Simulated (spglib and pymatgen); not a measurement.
```cif
data_Ni4P4S12
_chemical_formula_sum 'Ni4 P4 S12'
_space_group_name_H-M_alt 'C2/m'
_space_group_IT_number 12
_space_group_name_Hall '-C 2y'
_cell_length_a 5.81955
_cell_length_b 10.08404
_cell_length_c 6.89595
_cell_angle_alpha 90.000
_cell_angle_beta 106.221
_cell_angle_gamma 90.000
loop_
_atom_site_label
_atom_site_type_symbol
_atom_site_symmetry_multiplicity
_atom_site_Wyckoff_symbol
_atom_site_fract_x
_atom_site_fract_y
_atom_site_fract_z
_atom_site_occupancy
Ni1 Ni 4 g 0.00000 0.33313 0.00000 1
P1 P 4 i 0.05521 0.00000 0.16488 1
S1 S 8 j 0.24917 0.17288 0.22923 1
S2 S 4 i 0.23048 0.50000 0.22935 1
```

### Question
What layers does a cut along (001) meet, and what is the surface unit cell?

### Answer
Surface mesh 5.820 Å × 5.821 Å, angle 120.0°, area 29.34 Å². The stacking repeats (up to a lateral shift) every 6.621 Å. Layers (atoms within 0.1 Å grouped), per mesh:

| layer | height (Å) | atoms | gap to next (Å) |
|---|---|---|---|
| 1 | 0.00 | S3 | 0.43 |
| 2 | 0.43 | P | 1.09 |
| 3 | 1.52 | Ni2 | 1.09 |
| 4 | 2.61 | P | 0.43 |
| 5 | 3.04 | S3 | 3.59 |

The structure is the DFT-relaxed one (GGA, GGA+U or r2SCAN) of Materials Project entry mp-676040. By spglib and pymatgen, symprec 0.01 Å.
